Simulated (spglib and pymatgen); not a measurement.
```
CELL_PARAMETERS angstrom
      5.17380    -2.97138     0.00000
      5.17380     2.97138     0.00000
     -3.45224     0.00000     7.03713
ATOMIC_POSITIONS crystal
  Ba 0.00000 0.00000 0.50000
  V  0.41720 0.41720 0.74500
  V  0.58280 0.58280 0.25500
  Ni 0.00000 0.00000 0.00000
  Ni 0.50000 0.00000 0.00000
  Ni 0.00000 0.50000 0.00000
  H  0.73420 0.73420 0.72330
  H  0.26580 0.26580 0.27670
  O  0.27720 0.77020 0.82400
  O  0.72280 0.22980 0.17600
  O  0.22980 0.72280 0.17600
  O  0.77020 0.27720 0.82400
  O  0.27600 0.27600 0.81500
  O  0.72400 0.72400 0.18500
  O  0.65490 0.65490 0.49600
  O  0.34510 0.34510 0.50400
  O  0.78740 0.78740 0.86530
  O  0.21260 0.21260 0.13470
```

Question: Compute the reciprocal basis b1, b2, b3 (a_i·b_j = 2π δ_ij).

Answer: rows in 1/Å:
```
 0.6072  -1.0573   0.2979
 0.6072   1.0573   0.2979
 0.0000   0.0000   0.8929
```

Zone volume 1.146 Å⁻³.

Question: Reduce the Γ-centred 7×7×5 Monkhorst–Pack mesh by symmetry and time reversal: how many points are left?

Answer: 72 of 245.

The structure is the DFT-relaxed one (GGA, GGA+U or r2SCAN) of Materials Project entry mp-1205427. Worked out with spglib and pymatgen to 0.01 Å.
